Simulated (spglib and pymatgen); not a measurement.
Space group P4/mmm (No. 123); a = b = 3.8906 Å, c = 12.1230 Å, α = β = γ = 90.00°

```csv
atom,site,symmetry,x,y,z
Ba,2h,4mm,0.5000,0.5000,0.1971
Y,1d,4/mmm,0.5000,0.5000,0.5000
Cu,2g,4mm,0.0000,0.0000,0.3681
Cu,1a,4/mmm,0.0000,0.0000,0.0000
O,4i,2mm.,0.0000,0.5000,0.3791
O,2g,4mm,0.0000,0.0000,0.1493
```

Question: Expand the sites to the full conventional cell.

Answer: 12 atoms, in fractional coordinates:

```csv
atom,x,y,z
Ba,0.5000,0.5000,0.1971
Ba,0.5000,0.5000,0.8029
Y,0.5000,0.5000,0.5000
Cu,0.0000,0.0000,0.3681
Cu,0.0000,0.0000,0.6319
Cu,0.0000,0.0000,0.0000
O,0.0000,0.5000,0.3791
O,0.0000,0.5000,0.6209
O,0.5000,0.0000,0.3791
O,0.5000,0.0000,0.6209
O,0.0000,0.0000,0.1493
O,0.0000,0.0000,0.8507
```

Coordinates from mp-22215 of the Materials Project (computed, not measured). By spglib and pymatgen, symprec 0.01 Å.
